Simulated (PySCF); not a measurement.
Gas-phase reaction: 2 InF3 + 3 I2 ⇌ 2 InI3 + 6 F

Computed with PySCF (xtb for GFN2) and rigid-rotor harmonic-oscillator thermochemistry at 1 bar. † marks an energy on the PBE0/def2-TZVP geometry and frequencies; other levels use their own. Open shells (unrestricted): F (multiplicity 2, electronic degeneracy 6); the rest are closed-shell singlets. GFN2 has no spin-polarisation term. Spin-orbit splitting is ignored; it lowers the true energy and changes the entropy of F. I, In: scalar-relativistic def2 core potential, no spin-orbit coupling. The harmonic model lacks anharmonicity and excited electronic states, which grow with temperature; levels with a mode under 35 cm⁻¹ are left out. Soft modes under 120 cm⁻¹ make the harmonic entropy rough for InI3.

ΔH° and ΔS° at 298 K: BLYP/def2-TZVP† 1639 kJ, 361 J/K; GFN2-xTB 1413 kJ, 319 J/K; HF/def2-TZVP† 671 kJ, 361 J/K; M06-2X/def2-TZVP† 1473 kJ, 361 J/K.

### Question
With the heat capacities included, give log10 K (1 bar) at 600, 1400, 1600, 1800, 2500 K from BLYP/def2-TZVP†, GFN2-xTB, HF/def2-TZVP†, M06-2X/def2-TZVP†.

### Answer
| T (K) | BLYP/def2-TZVP† | GFN2-xTB | HF/def2-TZVP† | M06-2X/def2-TZVP† |
|---|---|---|---|---|
| 600 | -123.5 | -106.2 | -39.3 | -109.1 |
| 1400 | -41.3 | -35.4 | -5.2 | -35.1 |
| 1600 | -33.6 | -28.8 | -2.0 | -28.2 |
| 1800 | -27.5 | -23.6 | 0.5 | -22.7 |
| 2500 | -14.0 | -11.9 | 6.2 | -10.5 |
